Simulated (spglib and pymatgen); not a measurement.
**Ba2LuNbO6: a form to analyse**

This cell was written in a non-standard basis with a shifted origin.

```xyz
10
Lattice="-5.8624 2.5513 8.0636 -0.5475 -4.8854 3.3365 -0.1932 5.3682 2.5387" Properties=species:S:1:pos:R:3 pbc="T T T"
Ba    -2.5080     1.8506     4.9295
Ba    -5.5358     5.8103    10.2307
Lu    -0.9942    -0.1293     2.2789
Nb    -4.0219     3.8304     7.5801
O     -2.8227    -0.6291     6.5370
O     -5.3839     3.1537     8.9074
O     -5.6684     0.6156    10.6408
O     -2.6600     4.5072     6.2528
O     -5.7687     3.4045    11.9597
O     -2.9231     2.1598     7.8559
```

Reduce this cell to its standard setting and name the space group.

Cubic, point group m-3m, Pearson symbol cF40; the primitive cell holds 10 atoms. Sites, in one of the equivalent choices of origin:

Space group Fm-3m (No. 225); a = 8.4023 Å, b = 8.4023 Å, c = 8.4023 Å, α = 90.00°, β = 90.00°, γ = 90.00°

| atom | site | symmetry | x | y | z |
|---|---|---|---|---|---|
| Ba | 8c | -43m | 0.2500 | 0.2500 | 0.2500 |
| Lu | 4b | m-3m | 0.5000 | 0.5000 | 0.5000 |
| Nb | 4a | m-3m | 0.0000 | 0.0000 | 0.0000 |
| O | 24e | 4m.m | 0.0000 | 0.0000 | 0.2402 |

The structure is the DFT-relaxed one (GGA, GGA+U or r2SCAN) of Materials Project entry mp-12644. (spglib and pymatgen; tolerance 0.01 Å.)
